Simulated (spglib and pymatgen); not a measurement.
A powder of CaCuSi is hexagonal.

Simulated powder pattern, Ag Kα, λ = 0.560885 Å (kinematic, ideal powder, no thermal factors, no anomalous dispersion; the 18 strongest lines at most, above 1 %, up to 2θ = 30°):

```json
[
 {"2θ (°)": "7.88", "I/Imax (%)": "15"},
 {"2θ (°)": "9.01", "I/Imax (%)": "13"},
 {"2θ (°)": "11.98", "I/Imax (%)": "100"},
 {"2θ (°)": "15.64", "I/Imax (%)": "49"},
 {"2θ (°)": "15.80", "I/Imax (%)": "16"},
 {"2θ (°)": "17.54", "I/Imax (%)": "12"},
 {"2θ (°)": "18.08", "I/Imax (%)": "2.2"},
 {"2θ (°)": "18.22", "I/Imax (%)": "4.2"},
 {"2θ (°)": "19.75", "I/Imax (%)": "23"},
 {"2θ (°)": "22.30", "I/Imax (%)": "33"},
 {"2θ (°)": "23.99", "I/Imax (%)": "1.7"},
 {"2θ (°)": "24.10", "I/Imax (%)": "1.6"},
 {"2θ (°)": "25.29", "I/Imax (%)": "20"},
 {"2θ (°)": "25.49", "I/Imax (%)": "9.9"},
 {"2θ (°)": "27.26", "I/Imax (%)": "8.3"},
 {"2θ (°)": "28.42", "I/Imax (%)": "2.5"},
 {"2θ (°)": "28.60", "I/Imax (%)": "2.5"},
 {"2θ (°)": "28.86", "I/Imax (%)": "1.6"}
]
```

Question: Index the lines and give the lattice centring and cell parameters.

Answer: Centring P, a = b = 4.122 Å, c = 4.081 Å, α = β = 90.00°, γ = 120.00°. Lines: 7.88° (0001), 9.01° (1 0 -1 0), 11.98° (1 0 -1 1), 15.64° (1 1 -2 0), 15.80° (0002), 17.54° (1 1 -2 1), 18.08° (2 0 -2 0), 18.22° (1 0 -1 2), 19.75° (2 0 -2 1), 22.30° (1 1 -2 2), 23.99° (2 1 -3 0), 24.10° (2 0 -2 2), 25.29° (2 1 -3 1), 25.49° (1 0 -1 3), 27.26° (3 0 -3 0), 28.42° (3 0 -3 1), 28.60° (1 1 -2 3), 28.86° (2 1 -3 2). The structure behind the pattern has space group P-6m2 (No. 187); the lines alone need not fix it.

Coordinates from mp-1227246 of the Materials Project (computed, not measured). By spglib and pymatgen, symprec 0.01 Å.
